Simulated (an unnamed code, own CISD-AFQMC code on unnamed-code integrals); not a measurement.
H4AlNSi, SMILES `N[Si][AlH2]` (lower singlet) (charge 0, multiplicity 1). This singlet lies 0.79 eV below the relaxed triplet at the level frozen-core CCSD(T)/cc-pVTZ // PBE0-D3(BJ)/def2-TZVP (unnamed code).

Z-matrix (Å, degrees):
```
N
H 1 1.0106
H 1 1.0116 2 111.61
Si 1 1.7170 2 121.47 3 -179.94
Al 4 2.5475 1 88.79 2 179.97
H 5 1.5970 4 130.62 1 179.86
H 5 1.6113 6 116.49 4 -179.83
```
Charge 0, spin multiplicity 1.

Frozen-core energies in cc-pVDZ from the unnamed code at a geometry from PBE0-D3(BJ)/def2-TZVP; the HF reference has <S^2> = 0.00 (restricted, and unstable towards unrestricted orbitals) and the T1 diagnostic is 0.019.

| level | energy (Ha) | difference from CCSDT(Q) (mHa) |
|---|---|---|
| HF | -587.58953 | 378.91 |
| MP2 | -587.91102 | 57.43 |
| CCSD | -587.95501 | 13.44 |
| CCSD(T) | -587.96619 | 2.25 |
| CCSDT | -587.96743 | 1.02 |
| phaseless AFQMC, CISD trial (own CISD-AFQMC code on the unnamed code integrals; ±0.39 mHa) | -587.96849 | -0.05 |
| CCSDT(Q) | -587.96845 | 0.00 |
